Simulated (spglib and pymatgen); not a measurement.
# MnAuO$_{2}$: one structure

The cell below is in an arbitrary setting: basis, origin, orientation and order of atoms are not standard.

```yaml
crystal:
  lattice:
    - [-2.37705, -4.10912, -5.91669]
    - [3.00558, 0.32828, 0.92900]
    - [2.01277, -5.49262, -2.71657]
  atoms:
    - { symbol: Au, position: [0.91774, 0.23255, 0.81038] }
    - { symbol: Mn, position: [0.91774, 0.73255, 0.31038] }
    - { symbol: O, position: [0.15423, 0.56822, 0.90956] }
    - { symbol: O, position: [0.68125, 0.89688, 0.71120] }
```

Problem. Reduce this cell to its standard setting and name the space group.

Solution. Monoclinic, point group 2/m, Pearson symbol mS8; the primitive cell holds 4 atoms. Sites, in one of the equivalent choices of origin:

Space group C2/m (No. 12); a = 5.6058 Å, b = 2.9312 Å, c = 6.2902 Å, α = γ = 90.00°, β = 103.07°

```json
[
 {"atom": "Mn", "site": "2d", "symmetry": "2/m", "x": "0.0000", "y": "0.5000", "z": "0.5000"},
 {"atom": "Au", "site": "2a", "symmetry": "2/m", "x": "0.0000", "y": "0.0000", "z": "0.0000"},
 {"atom": "O", "site": "4i", "symmetry": "m", "x": "0.0992", "y": "0.0000", "z": "0.3357"}
]
```

Coordinates from mp-997183 of the Materials Project (computed, not measured). Worked out with spglib and pymatgen to 0.01 Å.
